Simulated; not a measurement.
The size of the site moment on Ni in a series of structures.

Cell A: a sheet of composition Ni2, 2 atoms, hexagonal cell of 3.78 Å (12.4 Å²), symmetry P6/mmm, 0.0 Å thick under 16 Å of vacuum, in-plane vectors relaxed; planes from bottom to top: Ni2, all atoms in one plane; a model cell; spin state with PBE: parallel moments, net moment 1.8 μB a cell, k-point mesh 18×18×1.
```xyz
2
Lattice="3.7780 0.0000 0.0000 -1.8890 3.2719 0.0000 0.0000 0.0000 16.0000" Properties=species:S:1:pos:R:3 pbc="T T T"
Ni     0.0000     2.1813     8.0000
Ni     1.8890     1.0906     8.0000
```

Cell B: a sheet of composition Ni3, 3 atoms, hexagonal cell of 4.57 Å (18.1 Å²), symmetry P6/mmm, 0.0 Å thick under 16 Å of vacuum, in-plane vectors relaxed; planes from bottom to top: Ni3, all atoms in one plane; a model cell; spin state with PBE: parallel moments, net moment 2.8 μB a cell, k-point mesh 18×18×1.
```xyz
3
Lattice="4.5667 0.0000 0.0000 -2.2833 3.9549 0.0000 0.0000 0.0000 16.0000" Properties=species:S:1:pos:R:3 pbc="T T T"
Ni     2.2833     0.0000     8.0000
Ni    -1.1417     1.9774     8.0000
Ni     1.1417     1.9774     8.0000
```

Cell C: a sheet of composition Ni, 1 atom, square cell of 2.26 Å (5.1 Å²), symmetry P4/mmm, 0.0 Å thick under 16 Å of vacuum, in-plane vectors relaxed; planes from bottom to top: Ni; a model cell; spin state with PBE: net moment 0.9 μB a cell, k-point mesh 26×26×1.
```
CELL_PARAMETERS angstrom
      2.26082     0.00000     0.00000
      0.00000     2.26082     0.00000
      0.00000     0.00000    16.00000
ATOMIC_POSITIONS crystal
  Ni 0.00000 0.00000 0.50000
```

Cell D: a sheet of composition Ni laid out as a (111) plane of Ni (fcc, Fm-3m), 1 atom, hexagonal cell of 2.49 Å (5.4 Å²), symmetry P6/mmm, 0.0 Å thick under 16 Å of vacuum, in-plane vectors held at the crystal's; planes from bottom to top: Ni; all atoms within 0.5 Å of the crystal's sites, so no reconstruction; a model cell; spin state with PBE: net moment 0.9 μB a cell, k-point mesh 22×22×1.
```
CELL_PARAMETERS angstrom
      2.48971     0.00000     0.00000
     -1.24485     2.15615     0.00000
      0.00000     0.00000    16.00000
ATOMIC_POSITIONS crystal
  Ni 0.00000 0.00000 0.50000
```

Computed with an electronic-structure code (plane waves, PAW), its PAW set soft_1, cutoff 420 eV, 500 eV for r2SCAN. The structures are at rest with PBE, within the held lattices; other levels are single points on them. Neutral cells; Fermi-Dirac smearing of at most 0.10 eV in the solids, energies taken to zero width. The lattices are those relaxed with PBE or held as stated, so at other levels the solids can be strained, which adds to the spread. No search over spin orders was made beyond those shown. A dispersion term ran beside these levels; it doesn't touch the electrons. Spin density integrated in a sphere around each atom; mean over the atoms, with the range where they differ.

Values (μB):

| cell | PBE | r2SCAN |
|---|---|---|
| A | 0.93 | 1.02 |
| B | 0.97 | 1.11 |
| C | 0.90 | 1.10 |
| D | 0.94 | 1.05 |

With PBE the value is lowest for C and highest for B. With r2SCAN the value is lowest for A and highest for B.

The program is a quantum-chemistry and plane-wave code.
